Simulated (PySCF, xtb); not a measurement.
HMoO, SMILES [OH][Mo] (connectivity only; charge and spin as stated), neutral, multiplicity 6.

Harmonic wavenumbers (cm⁻¹) from xtb with GFN2-xTB at its own minimum, in rising order: 467, 535, 3360.

What does PBE-D3(BJ)/def2-TZVPD run with PySCF give at its own minimum? (The exact figures need the calculation; the answer reports its results.)

625, 693, 3658. Paired by order, the mean absolute difference is 205 cm⁻¹ and the zero-point energies are 6.2 and 7.1 kcal/mol.
